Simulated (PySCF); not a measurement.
Gas-phase reaction: 3 GaH3 + (CH3)3N + C3H4 (propyne) → Ga(CH3)2NH2 + 2 GaH(CH3)2

Energies from PySCF, thermal terms from the rigid-rotor harmonic-oscillator model, ideal gas at 1 bar. † marks an energy on the PBE0/def2-TZVP geometry and frequencies; other levels use their own. MP2 freezes the core. 6-31G* has spherical d functions here. All species are closed-shell singlets. B3LYP is the form with VWN-RPA correlation. Ga: all electrons, no relativistic terms. Methyl groups turn as free rotors in Ga(CH3)2NH2, GaH(CH3)2. GaH3, Ga(CH3)2NH2, GaH(CH3)2: computed as isolated molecules; such fragments, hydroxides, amides, oligomers or adducts are transient or little studied in the gas. MP2 isn't extrapolated to the basis-set limit; its ΔH°(298 K) is -535.2 kJ in def2-SVP and -607.2 kJ in def2-TZVPP. The harmonic model lacks anharmonicity and excited electronic states, which grow with temperature; levels with a mode under 35 cm⁻¹ are left out. Internal rotation in (CH3)3N is treated as a harmonic vibration of one conformer, which makes the entropy rough.

ΔH° and ΔS° at 298 K: B3LYP/def2-TZVP† -524 kJ, -194 J/K; BLYP/def2-TZVP† -506 kJ, -194 J/K; HF/6-31G* -446 kJ, -197 J/K; MP2/def2-SVP† -535 kJ, -194 J/K; MP2/def2-TZVPP† -607 kJ, -194 J/K; PBE0/def2-QZVP† -579 kJ, -194 J/K.

Q: With the heat capacities included, give log10 K (1 bar) at 500, 600, 1000, 1400, 2000 K from B3LYP/def2-TZVP†, BLYP/def2-TZVP†, HF/6-31G*, MP2/def2-SVP†, MP2/def2-TZVPP†, PBE0/def2-QZVP†.

A: 
```tsv
T (K)	B3LYP/def2-TZVP†	BLYP/def2-TZVP†	HF/6-31G*	MP2/def2-SVP†	MP2/def2-TZVPP†	PBE0/def2-QZVP†
500	44.7	42.7	36.4	45.8	53.3	50.3
600	35.6	34.0	28.7	36.5	42.8	40.3
1000	17.5	16.5	13.2	18.0	21.8	20.3
1400	9.7	9.0	6.6	10.1	12.7	11.7
2000	3.8	3.3	1.6	4.1	5.9	5.2
```
